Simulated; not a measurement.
DFT, LDA, plane waves, the program's default PAW files: Li3YSb2, long cell, atoms displaced (from the phase in space group 164, mp-1206280) (Li15Y5Sb10), 30 atoms. Basis and mesh were picked for this test and aren't claimed converged.

```
Item                                                        Value
------------------------------  ---------------------------------
cell                            4.53, 4.53, 35.94 Å; 90, 90, 120°
distance to the nearest atom                       2.64 to 3.15 Å
task                                                 single point
k mesh                                                      4×4×1
hamiltonian.xc                                                lda
kind of files                                                 paw
scf.occupations.method                                fermi_dirac
scf.occupations.width                                     0.05 eV
scf.initial_density.chi_scale                                 0.1
output.forces                                                true
binding of workers (--pin)                                    off
k-point pools (--kpoint-pools)                                  1
memory maximum (--max-ram)                                   8GiB
accuracy                                         medium (default)
basis.precision                                    auto (default)
basis.xc_grid                                         1 (default)
scf.eigensolver.kind                               auto (default)
scf.convergence.dr2_threshold               6.39075e-07 (default)
scf.lower_state_search                            light (default)
k-points after symmetry                                        10
bands at the start                                            155
electrons                                                     250
plane waves at Γ                                            12439
cutoff (eV)                                                   420
FFT grid                                                32×32×243
symmetry operations                                             1
```

Settings of this run: scf.mixing.algorithm = anderson, scf.mixing.preconditioner = auto, scf.mixing.ndim = 1, scf.algorithm = auto; 4 threads.

| iteration | dr2 (eV) | Hψ |
|---|---|---|
| 1 | 8.24e0 | 6802 |
| 2 | 3.84e0 | 1882 |
| 3 | 1.94e0 | 1369 |
| 4 | 1.04e0 | 1380 |
| 5 | 5.98e-1 | 1377 |
| 6 | 3.67e-1 | 1378 |
| 7 | 2.41e-1 | 1369 |
| 8 | 1.68e-1 | 1369 |
| 9 | 1.24e-1 | 1369 |
| 10 | 9.43e-2 | 1369 |
| 11 | 7.39e-2 | 1369 |
| 12 | 5.91e-2 | 1412 |
| 13 | 4.78e-2 | 1368 |
| 14 | 3.90e-2 | 1368 |
| … | … | … |
| 39 | 4.32e-4 | 1373 |
| 40 | 3.63e-4 | 1373 |
| 41 | 3.05e-4 | 1398 |
| 42 | 2.56e-4 | 1373 |
| 43 | 2.15e-4 | 1373 |
| 44 | 1.81e-4 | 1373 |
| 45 | 1.52e-4 | 1373 |
| 46 | 1.28e-4 | 1373 |
| … | … | … |
| 70 | 2.02e-6 | 1373 |
| 71 | 1.70e-6 | 1373 |
| 72 | 1.43e-6 | 1373 |
| 73 | 1.21e-6 | 1373 |
| 74 | 1.02e-6 | 1373 |
| 75 | 8.57e-7 | 1373 |
| 76 | 7.22e-7 | 1373 |
| 77 | 6.12e-7 | 2184 |

It converged after 77 SCF iterations.

Q: The cycle is slow. Which setting should be changed?

A: One answer among several that fit: scf.mixing.ndim = not set (15 SCF iterations) or scf.mixing.ndim = 16 (15 SCF iterations) or scf.mixing.ndim = 4 (16 SCF iterations), all else kept. With more settings changed, the fewest of all runs of this system: scf.mixing.algorithm = auto (default), scf.mixing.preconditioner = kerker_dos, scf.mixing.ndim = not set (9). In that run the program took: scf.eigensolver.kind band_cg, --slots 4. The first change moves the result by: energy under 0.001 meV/atom, forces (largest component) 0.34 meV/Å. Counts are of single runs.

Keys are those of the program.
